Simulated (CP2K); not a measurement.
CP2K 2026.2, DFT, PBE, Gaussian and plane waves, DZVP-MOLOPT bases, GTH-PBE potentials: Sr3SbN, atoms displaced (from the phase in space group 221, mp-7752) (NSr3Sb), 5 atoms. Basis and mesh were picked for this test and aren't claimed converged.

```
Quantity                                                                                               Value
--------------------------------  --------------------------------------------------------------------------
cell                                                                         5.19, 5.19, 5.19 Å; 90, 90, 90°
distance to the nearest atom                                                                  2.50 to 3.64 Å
task                                                                                                     scf
basis                             N=DZVP-MOLOPT-SR-GTH-q5 Sr=DZVP-MOLOPT-SR-GTH-q10 Sb=DZVP-MOLOPT-SR-GTH-q5
GLOBAL/RUN_TYPE                                                                                 ENERGY_FORCE
GLOBAL/PRINT_LEVEL                                                                                       LOW
QS/METHOD                                                                                                GPW
QS/EPS_DEFAULT                                                                                         1e-12
MGRID/CUTOFF                                                                                          400 Ry
MGRID/REL_CUTOFF                                                                                       50 Ry
SCF/SCF_GUESS                                                                                         ATOMIC
SCF/EPS_SCF                                                                                            1e-06
SCF/MAX_SCF                                                                                              150
SCF/DIAGONALIZATION/ALGORITHM                                                                       STANDARD
SCF/ADDED_MOS                                                                                              6
SCF/SMEAR/METHOD                                                                                 FERMI_DIRAC
SCF/SMEAR/ELECTRONIC_TEMPERATURE                                                                     [K] 300
KPOINTS/SCHEME                                                                          MONKHORST-PACK 4 4 4
KPOINTS/GAMMA_CENTERED                                                                                     T
GLOBAL/PREFERRED_DIAG_LIBRARY                                                                 ELPA (default)
MGRID/NGRIDS                                                                                     4 (default)
basis functions                                                                                           68
```

Settings of this run: SCF/MIXING/METHOD = DIRECT_P_MIXING, SCF/MIXING/ALPHA = 0.4, SCF/MIXING/BETA = 0.5, SCF/MIXING/NSKIP = 0; 2 ranks.

```
step       method  convergence  change of energy (Ha)
----  -----------  -----------  ---------------------
1     P_Mix/Diag.   1.88743567              -1.08E+02
2     P_Mix/Diag.   0.95751956               2.71E-01
3     P_Mix/Diag.   0.73797281               1.77E-01
4     P_Mix/Diag.   0.53455354               8.56E-02
5     P_Mix/Diag.   0.49256863               6.64E-02
6     P_Mix/Diag.   0.50930305               2.35E-02
7     P_Mix/Diag.   0.49602347               2.93E-02
8     P_Mix/Diag.   0.50265706               2.17E-03
9     P_Mix/Diag.   0.49931889               1.66E-02
10    P_Mix/Diag.   0.50163282              -5.29E-03
11    P_Mix/Diag.   0.50124608               1.22E-02
12    P_Mix/Diag.   0.50193055              -8.00E-03
13    P_Mix/Diag.   0.50219039               1.07E-02
14    P_Mix/Diag.   0.50233307              -9.01E-03
…               …            …                      …
76    P_Mix/Diag.   0.50284869              -9.68E-03
77    P_Mix/Diag.   0.50284869               9.68E-03
78    P_Mix/Diag.   0.50284869              -9.68E-03
79    P_Mix/Diag.   0.50284869               9.68E-03
80    P_Mix/Diag.   0.50284869              -9.68E-03
81    P_Mix/Diag.   0.50284869               9.68E-03
82    P_Mix/Diag.   0.50284869              -9.68E-03
83    P_Mix/Diag.   0.50284869               9.68E-03
…               …            …                      …
143   P_Mix/Diag.   0.50284869               9.68E-03
144   P_Mix/Diag.   0.50284869              -9.68E-03
145   P_Mix/Diag.   0.50284869               9.68E-03
146   P_Mix/Diag.   0.50284869              -9.68E-03
147   P_Mix/Diag.   0.50284869               9.68E-03
148   P_Mix/Diag.   0.50284869              -9.68E-03
149   P_Mix/Diag.   0.50284869               9.68E-03
150   P_Mix/Diag.   0.50284869              -9.68E-03
```

It was not converged within MAX_SCF = 150.

Task: Which change of settings makes this cycle converge?

Result: One answer among several that fit: SCF/MIXING/METHOD = PULAY_MIXING, SCF/MIXING/NBUFFER = 8 (10 SCF steps) or SCF/MIXING/METHOD = BROYDEN_MIXING, SCF/MIXING/NBUFFER = 14 (13 SCF steps) or SCF/MIXING/METHOD = BROYDEN_MIXING, SCF/MIXING/NBUFFER = 20 (13 SCF steps) or SCF/MIXING/METHOD = BROYDEN_MIXING, SCF/MIXING/NBUFFER = 4 (13 SCF steps), all else kept. The other changes of this size gave: SCF/MIXING/METHOD = BROYDEN_MIXING, SCF/MIXING/NBUFFER = 8 (14); SCF/MIXING/METHOD = MULTISECANT_MIXING, SCF/MIXING/NBUFFER = 8 (not converged). Counts are of single runs.
